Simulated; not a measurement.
# Optical spectrum of BaTiO3 (Pm-3m) with electron-hole interaction

Wanted: the optical gap of BaTiO3 (Pm-3m), as against its quasiparticle gap.

Method: G0W0 and the Bethe-Salpeter equation on PBE, plane waves, PAW.

## (1) The structure

It takes space group Pm-3m (No. 221, cubic). The conventional cell has a = 4.006 Å, b = 4.006 Å, c = 4.006 Å, α = 90.00°, β = 90.00°, γ = 90.00°. Nearest to Ba lie 12 O at 2.83 Å. Nearest to Ti lie 6 O at 2.00 Å. O has 2 Ti at 2.00 Å and 4 Ba at 2.83 Å nearest. Farther neighbours and most contacts between anions are not listed.

The cell and positions come from the Crystallography Open Database and are kept as given unless a step says otherwise. Spin-orbit coupling is left out unless a step names it. The default PAW set here is soft_1. Its files were made with PBE.

## (2) The shift of the conduction bands

Now the one-shot GW correction: screening in the RPA, then the self-energy of the levels asked for.

This step: G0W0 on PBE, plane waves, PAW.

File input.yaml:

```yaml
crystal:
  lattice:
    - [4.006, 0.0, 0.0]
    - [0.0, 4.006, 0.0]
    - [0.0, 0.0, 4.006]
  atoms:
    - { symbol: Ba, position: [0.5, 0.5, 0.5] }
    - { symbol: Ti, position: [0.0, 0.0, 0.0] }
    - { symbol: O, position: [0.5, 0.0, 0.0] }
    - { symbol: O, position: [0.0, 0.5, 0.0] }
    - { symbol: O, position: [0.0, 0.0, 0.5] }
kpoints:
  mp_grid: { grid: [4, 4, 4] }
hamiltonian:
  xc: pbe
  pseudopotentials: { kind: paw, paw: { folder: "./paw" } }
scf:
  occupations: { method: fixed }
gw:
  n_empty_bands: 509
  ecut_chi: 230.0
  qp_bands: [v2, c2]
  qp_kpoints: band_edges
  screening: { model: contour_deformation }
```

Started as:

```
$ dft run input.yaml --threads 3 --pin off --max-ram 92160MiB --backend cuda --events-out ev --progress --plain --runs-dir out --devices 1 --max-vram 13GiB
```

Numbers of over 12 decimals in the logs are rounded to 6 here.

Log:

```text
GPUs: using 1 of 1 available (devices: 1).
Engine: dft, x86_64-unknown-linux-gnu
Pseudopotentials: kind: paw
Pseudopotential: Ba, paw, valence charge 10, recommended cutoff 420 eV (normal), <dir>
Pseudopotential: Ti, paw, valence charge 12, recommended cutoff 420 eV (normal), <dir>
Pseudopotential: O, paw, valence charge 6, recommended cutoff 420 eV (normal), <dir>
Functional definition: PBE
  parameter kappa = 0.804
  parameter beta = 0.066725
  exchange = pbe_x(kappa = kappa, mu = beta*pi^2/3)
  correlation = pbe_c(beta = beta)
device memory: the entry about to start is reckoned to put 0.6 GiB on a device that reports 59.1 GiB free (of which the cap on the GPU budget leaves the run 13.0 GiB)
GPU FFT provider: cuFFT
GPU libraries: cuBLAS 13.8.2, cuFFT 12.4.0, cuSOLVER 12.3.4
Crystal: 5 atoms, lattice volume = 64.288 Å³
Basis set: ecut = 420 eV, 1237 PW (Γ)
Bands: 25, of which v1, the nominal top of the filled ones, is band 20 counted from 1 (19 counted from 0)
Symmetry: 48 space group operations
Space group: Pm-3m (ITA 221), of the structure as read, at distance tolerance 4.0e-5 Å
k-points: 10 of 64
Non-local potential: Ba, projectors of the file, l = 0: 3, l = 1: 2, l = 2: 2, l = 3: 2
Non-local potential: Ti, projectors of the file, l = 0: 3, l = 1: 2, l = 2: 3, l = 3: 1
Non-local potential: O, projectors of the file, l = 0: 2, l = 1: 2, l = 2: 1
PAW form: soft (Blöchl's): semilocal exchange-correlation on the pseudo side does not see the compensation charge
PAW one-centre angular grid: Ba, 194 points (default); XC on 64 Gauss nodes
PAW one-centre angular grid: Ti, 590 points (default); XC on 64 Gauss nodes
[...]
gw.qp_kpoints: band_edges: 9 of 10 stored k-points solved, in 1 pass; an edge of the gap read off the rows below is read off those points alone
    valence top: of the k-points left out ik 6 came nearest to being solved in a further pass, in band 20 (counted from 1, as in the quasiparticle table): it holds the edge there only if its correction is more favourable than any solved in that band by at least 0.582 eV; those differ by 0.060 eV
    conduction bottom: of the k-points left out ik 6 came nearest to being solved in a further pass, in band 21 (counted from 1, as in the quasiparticle table): it holds the edge there only if its correction is more favourable than any solved in that band by at least 1.385 eV; those differ by 0.037 eV
    ik  band        ε_KS         Σx   Σc(E_QP)       V_xc       Z   E_QP_lin       E_QP  E_QP is
     0    19     10.1341   -26.0321     4.2579   -21.2782  0.7134     9.6324     9.6381  root
     0    20     10.1341   -26.0321     4.2579   -21.2782  0.7134     9.6324     9.6381  root
     0    21     12.0283   -12.6294    -6.7222   -20.2840  0.7231    12.9815    12.9608  root
     0    22     12.0283   -12.6294    -6.7222   -20.2840  0.7231    12.9815    12.9608  root
     1    19      9.8070   -25.6946     4.2197   -20.9726  0.7109     9.2986     9.3048  root
     1    20      9.8070   -25.6946     4.2197   -20.9726  0.7109     9.2986     9.3048  root
     1    21     12.0900   -12.7517    -6.8178   -20.5201  0.7203    13.0625    13.0405  root
     1    22     12.9724   -14.1585    -6.6994   -21.7815  0.6995    13.9209    13.8959  root
[...]
9    19     10.2372   -25.8486     4.6000   -20.7734  0.7018     9.7563     9.7620  root
     9    20     10.2372   -25.8486     4.6000   -20.7734  0.7018     9.7563     9.7620  root
     9    21     14.4133   -14.7030    -8.0501   -23.7019  0.6507    15.4019    15.3620  root
     9    22     14.4133   -14.7030    -8.0501   -23.7019  0.6507    15.4019    15.3620  root
[key lines of the parts left out:]
SCF converged after 8 iterations
Free energy (F): -10159.715939 eV
Fermi energy:    10.237247 eV
```

Wall time 27 s (1 × NVIDIA H100 80GB HBM3 (shared by 6 runs) with 3 threads of AMD EPYC 7R13 (Zen 3), shared host); peak memory 1.6 GiB; 14 s of CPU time.

In the SCF lines HF is the Harris–Foulkes energy and dr2 the Hartree energy of the density residual, in eV; the loop may stop once dr2 is under the threshold and the program's other checks hold. Hψ counts applications of the Hamiltonian.

Numbers from this step:

- bands summed: 529
- RPA ε∞ on this mesh (eigenvalues): 6.989, 6.989, 6.989
- plane waves in the screening matrix: 485
- q-points in the mesh: 64
- G0W0 gap on the mesh: 3.199 eV
- k of the valence top: -0.5, -0.5, -0.5
- k of the conduction bottom: 0, 0, 0
- starting gap on the mesh: 1.791 eV
- Z at the valence top: 0.7018
- Z at the conduction bottom: 0.7231
- least direct G0W0 gap on the computed points: 3.323 eV

The gap on the mesh goes from 1.79 eV to 3.20 eV, a correction of +1.41 eV. Between the two edge states, bare exchange in place of the xc potential would open the gap by 12.73 eV, and correlation takes back 11.32 eV.

The least gap on the mesh changes by +1.408 eV and the levels at the start's least direct gap part by 1.428 eV; the latter is taken as a rigid shift (scissors) of the empty bands in the next step.

## (3) The Bethe-Salpeter equation

Light makes an electron and a hole together. The Bethe-Salpeter equation adds their screened attraction and their exchange, in a window of bands around the gap. The screening is rebuilt for this mesh, statically, with 104 empty bands and 150 eV, which need not match the G0W0 run that gave the shift.

This step: Bethe-Salpeter equation with static RPA screening on PBE, plane waves, PAW.

input.yaml, the sections that differ from step 2:

```yaml
kpoints:
  mp_grid: { grid: [6, 6, 6] }
gw:
  n_empty_bands: 104
  ecut_chi: 150
  qp_bands: [v1, c1]
  qp_kpoints: []
  bse:
    transition_bands: [v8, c5]
    qp_source: scissors
    spin: both
    broadening: 0.15
    e_max: 9
    de: 0.1
    n_excitons: 12
    scissors: 1.428
# crystal, hamiltonian, scf: as in step 2
```

Log:

```text
GPUs: using 1 of 1 available (devices: 1).
[...]
GPU FFT provider: cuFFT
GPU libraries: cuBLAS 13.8.2, cuFFT 12.4.0, cuSOLVER 12.3.4
Crystal: 5 atoms, lattice volume = 64.288 Å³
Basis set: ecut = 420 eV, 1237 PW (Γ)
Bands: 25, of which v1, the nominal top of the filled ones, is band 20 counted from 1 (19 counted from 0)
[... 1 set-up line left out ...]
[...]
k-points: 20 of 216
[...]
GPU buffer pool allocated for 19683 grid points (all kernels)
[...]
SCF iter   1: F=—  HF=-10160.061094 eV  |F-HF|=—  |Δ(HF+E_count)|=         —  Δρ=5.08e-2  dr2=2.04e0  ethr=3.10e-3  ⟨swp⟩=4.5  Hψ=1921  notcnv=0  defer=39
[...]
SCF iter   8: F=-10159.732203 eV  HF=-10159.732203 eV  |F-HF|=4.92e-8  |Δ(HF+E_count)|=   1.17e-6  Δρ=9.48e-6  dr2=7.34e-8  ethr=2.50e-10  ⟨swp⟩=7.8  Hψ=2264  notcnv=0
SCF 1 converged in 8 iterations: F = -10159.732203 eV  dr2 = 7.34e-8
[...]
NSCF: frozen V_eff on 20 k-points, pencils in batches of 32, up to order 100
[...]
NSCF: frozen V_eff on 20 k-points
G₀W₀ screening: q 1/20
[... further progress lines ...]
BSE kernel: spin channel 1/2
BSE solve: spin channel 1/2
BSE kernel: spin channel 2/2
BSE solve: spin channel 2/2
SCF converged after 8 iterations
Free energy (F): -10159.732203 eV
[...]
Internal energy: -10159.732203 eV  (E = F + TS)
E sigma→0 (E₀):  -10159.732203 eV
Fermi energy:    10.233072 eV
[...]
--- Band table (eV; the first three rows and the last of 20) ---
  k-point 0: bands = [... 16 lower, 9.1317, 10.1301, 10.1301, 10.1301, 12.0416, 12.0416, 12.0416, 14.1851, ... 1 higher]
  k-point 1: bands = [... 16 lower, 8.9191, 9.5073, 9.9469, 9.9469, 12.0722, 12.5509, 12.5509, 14.1864, ... 1 higher]
  k-point 2: bands = [... 16 lower, 8.5496, 8.6676, 9.6787, 9.6787, 12.1354, 13.3788, 13.3788, 14.1888, ... 1 higher]
  k-point 19: bands = [... 16 lower, 7.8964, 10.2331, 10.2331, 10.2331, 14.4260, 14.4260, 14.4260, 17.0642, ... 1 higher]
--- G₀W₀: static screening alone, 216 q-points, 104 empty bands' worth ---
[...]
no quasiparticle row is asked (gw.qp_kpoints: []): no self-energy is formed
--- BSE, the full Hamiltonian: transition bands 13..25 (1-based), QP source scissors Δ = 1.4280 eV, η = 0.1500 eV ---
  direct gap over the transition bands E_g = 3.3395 eV
  independent-particle ε₂ (isotropic): the first peak in photon energy that reaches 0.5 of the largest value on the photon grid stands at 4.9000 eV
  singlet: D = 8653 transitions (at most N_k N_v N_c = 216·9·6), matrices of 24.97 MB by symmetry, their asymmetry as assembled 4.74e-13
    solver: dense (8653 poles)
    ε₂ (isotropic): the first peak in photon energy that reaches 0.5 of the largest value on the photon grid stands at 3.6000 eV
    lowest excitons Ω (binding E_g − Ω): Ω1 = 3.0770 eV (0.2624 eV) Ω2 = 3.0770 eV (0.2624 eV) Ω3 = 3.0770 eV (0.2624 eV)
  triplet (exchange-off; dark — its exciton energies are the physical product): D = 8653 transitions (at most N_k N_v N_c = 216·9·6), matrices of 24.97 MB by symmetry, their asymmetry as assembled 4.74e-13
    solver: dense (8653 poles)
[...]
```

Run time: 33 s. Hardware: 1 × NVIDIA H100 80GB HBM3 (shared by 6 runs) with 3 threads; peak memory 1.8 GiB; 47 s of CPU time.

Numbers from this step:

```
RPA ε∞ on this mesh (eigenvalues)                              : 6.488, 6.488, 6.488
lowest singlet exciton                                         : 3.077 eV
binding of the lowest state below the direct gap               : 0.2624 eV
first strong exciton (over a fiftieth of the strongest listed) : 3.081 eV
direct gap of the transition levels                            : 3.339 eV
transitions in the window                                      : 8653
lowest triplet exciton                                         : 3.074 eV
triplet binding                                                : 0.2650 eV
```

The binding is 1.0 times the screened Coulomb term of one mesh cell (0.26 eV), so it is not shown settled.

The lowest singlet stands at 3.077 eV, 0.262 eV under the least direct gap on its mesh.

Singlet. Exciton lines, with heights relative to the strongest:

```
position (eV)  lines merged             label  weight, relative
        3.077             3  binding 0.262 eV               0.0
        3.081             3  binding 0.259 eV               100
        3.095             2  binding 0.245 eV               0.0
        3.096             1  binding 0.243 eV               0.0
        3.308             3  binding 0.032 eV               0.0
```

Labels count from the least direct gap. A state built on deeper or higher bands can be bound though it lies near or above that gap.

The ε₂ has structure finer than the step of the table below, so its rows give means over 0.5 eV, whole bins alone (the curve runs from 0 to 9 eV). Peaks (eV: height): BSE xx=yy=zz 4.30: 9.49, 7.10: 4.52; no interaction, no local fields xx=yy=zz 4.90: 7.34, 5.60: 8.55, 7.60: 3.51.

Lorentzian half-width 0.15 eV; transition window only. Limits: finite bands, cutoff and mesh; no spin-orbit coupling; exciton not shown settled in the k mesh. The ε₂ by photon energy; means over each step:

```
photon energy (eV)  BSE xx=yy=zz  no interaction, no local fields xx=yy=zz
               0.5        0.0264                                    0.0149
               1.0        0.0586                                    0.0318
               1.5         0.106                                    0.0539
               2.0         0.197                                    0.0876
               2.5         0.477                                     0.153
               3.0          2.44                                     0.398
               3.5          4.56                                      1.43
               4.0          6.92                                      2.33
               4.5          7.80                                      4.19
               5.0          5.53                                      6.77
               5.5          4.38                                      7.80
               6.0          3.14                                      5.84
               6.5          2.81                                      3.77
               7.0          3.30                                      2.66
               7.5          2.77                                      3.09
               8.0          1.91                                      2.99
               8.5          1.28                                      2.58
```

## (4) What came out

```json
{"direct gap of the transition levels": "3.339 eV", "lowest singlet exciton": "3.077 eV (not shown settled in the k mesh)", "binding of the lowest state below the direct gap": "0.262 eV (not shown settled in the k mesh)", "first strong exciton (over a fiftieth of the strongest listed)": "3.081 eV (not shown settled in the k mesh)", "lowest triplet exciton": "3.074 eV (not shown settled in the k mesh)", "BSE settings": "6×6×6 mesh, bands v8 to c5, scissors 1.428 eV, screening to 150 eV, broadening 0.15 eV", "known limits": "not at the basis limit; no spin-orbit coupling; coarse k mesh"}
```

What this shows: The lowest singlet lies at 3.077 eV, 0.262 eV below the direct gap of 3.339 eV; it is dark (under 2 % of the strongest listed), and the first strong state is at 3.081 eV. The lowest triplet lies 3 meV below the lowest singlet, which need not be its partner. Averaged over the axes and within the window, the tallest peak of ε₂ lies at 5.6 eV without the electron-hole interaction and at 4.3 eV with it (not always the same feature), and its height goes from 8.6 to 9.5; the share of the area under ε₂ that lies below the direct gap goes from 2 % (broadening alone) to 9 %. One cell of this mesh carries a screened Coulomb term of about 0.26 eV (Madelung constant of a cube times e² over ε∞ and the supercell's size), and the binding is 1.0 times that, so much of it may be the mesh's own, and it is not shown settled. Screening is static and electronic alone, with no phonons, and the spectrum holds only transitions inside the band window. The 4×4×4 mesh is coarse for this cell (its supercell is 16 Å along the shortest edge). The RPA ε∞ on it, from the PBE start, is 6.99; such meshes misread the long-range screening, most where the gap is narrow. This is the ideal cubic cell; many perovskites, halides above all, are cubic only on average, and local tilts or off-centring can widen the gap. The many-body steps are scalar-relativistic: spin-orbit coupling is not in them.

[Paths, hosts, dates, memory and timing lines, banners, echoed tables and standing remarks are left out of the program output.]

[Logs are printed without paths, hosts, clocks, repeated set-up lines and the standing remarks that a program may print on its own settings, such as how far it seeks lower states.]

[Runs of the session that timed out or met a known fault of the program may be left out.]

[Cells called generated may have been cut or substituted from an entry of the Crystallography Open Database or the Materials Project.]

[Hosts, paths, dates, database ids (printed as entryN), source tags and the programs' standing remarks are cut or masked in the printed files.]
